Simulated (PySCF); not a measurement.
Gas-phase reaction: 2 GaCl2 + 2 CF + 2 GaF = 4 GaCl + C2F4

Energies from PySCF (xtb for GFN2), thermal terms from the rigid-rotor harmonic-oscillator model, ideal gas at 1 bar. † marks an energy on the PBE0/def2-TZVP geometry and frequencies; other levels use their own. CCSD(T) freezes the core. Open shells (unrestricted): GaCl2 (multiplicity 2), CF (multiplicity 2, electronic degeneracy 4); the rest are closed-shell singlets. GFN2 has no spin-polarisation term. Spin-orbit splitting is ignored; it lowers the true energy and changes the entropy of CF. B3LYP is the form with VWN-RPA correlation. Ga: all electrons, no relativistic terms. GaCl2: computed as isolated molecules; such fragments, hydroxides, amides, oligomers or adducts are transient or little studied in the gas. CCSD(T) isn't extrapolated to the basis-set limit; its ΔH°(298 K) is -642.1 kJ in def2-SVP and -631.5 kJ in def2-TZVPP. The harmonic model lacks anharmonicity and excited electronic states, which grow with temperature; levels with a mode under 35 cm⁻¹ are left out. Soft modes under 120 cm⁻¹ make the harmonic entropy rough for GaCl2.

| level | ΔE electronic, kJ | ΔH°(298 K), kJ | ΔS°(298 K), J/K | ΔG°(600 K), kJ |
|---|---|---|---|---|
| B3LYP/def2-TZVP† | -693 | -669 | -228 | -531 |
| BLYP/def2-TZVP† | -686 | -662 | -228 | -524 |
| CCSD(T)/def2-SVP† | -666 | -642 | -228 | -505 |
| GFN2-xTB | -804 | -783 | -236 | -641 |
| HF/def2-TZVP† | -448 | -423 | -228 | -286 |
| M06-2X/def2-TZVP† | -672 | -648 | -228 | -511 |
| PBE0/def2-TZVP | -716 | -692 | -228 | -554 |
| r2SCAN/def2-TZVP† | -673 | -648 | -228 | -511 |
| ωB97M-V/def2-TZVP† | -701 | -677 | -228 | -539 |
| ωB97X-V/def2-TZVP† | -679 | -654 | -228 | -517 |
ΔH° is lowest at GFN2-xTB and highest at HF/def2-TZVP†. No reference value is set beside these.
